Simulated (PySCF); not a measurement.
Gas-phase reaction: WO2Cl2 + 2 Cl → WOCl4 + O

Method: PySCF energies plus ideal-gas RRHO corrections (1 bar). † marks an energy on the PBE0/def2-TZVP geometry and frequencies; other levels use their own. MP2 freezes the core. Open shells (unrestricted): Cl (multiplicity 2), O (multiplicity 3); the rest are closed-shell singlets. Spin-orbit splitting is ignored; it lowers the true energy and changes the entropy of Cl, O. W: scalar-relativistic def2 core potential, no spin-orbit coupling. MP2 isn't extrapolated to the basis-set limit.

```json
[
 {"level": "MP2/def2-SVP†", "ΔH°(298 K), kJ": "82"},
 {"level": "MP2/def2-TZVPP†", "ΔH°(298 K), kJ": "50"},
 {"level": "PBE0/def2-QZVP†", "ΔH°(298 K), kJ": "17"},
 {"level": "PBE0/def2-SVP†", "ΔH°(298 K), kJ": "___"},
 {"level": "PBE0/def2-TZVP", "ΔH°(298 K), kJ": "___"},
 {"level": "r2SCAN/def2-TZVP†", "ΔH°(298 K), kJ": "___"}
]
```

Question: Some entries are withheld; supply them.

Answer: 
- PBE0/def2-SVP†, ΔH°(298 K), kJ: 14
- PBE0/def2-TZVP, ΔH°(298 K), kJ: 16
- r2SCAN/def2-TZVP†, ΔH°(298 K), kJ: 12
